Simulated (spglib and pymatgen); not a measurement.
Space group F-43m (No. 216); a = b = c = 7.944 Å, α = β = γ = 90.00°

```
atom  site  symmetry       x       y       z
----  ----  --------  ------  ------  ------
Pr      4a      -43m  0.0000  0.0000  0.0000
Dy      4c      -43m  0.2500  0.2500  0.2500
Al     16e       .3m  0.6249  0.6249  0.6249
```

Q: How many optical modes are there at Γ, of which symmetry, and which show in IR and Raman spectra?

A: Point group -43m, 6 atoms in the primitive cell, 18 modes. Γ = A1 + E + T1 + 4T2. Acoustic: T2. IR active: 3T2. Raman active: A1 + E + 3T2. Silent: T1. (Labels as in phonopy's character tables, standard setting.)

Structure: Materials Project mp-1219953, relaxed with DFT. (spglib and pymatgen; tolerance 0.01 Å.)
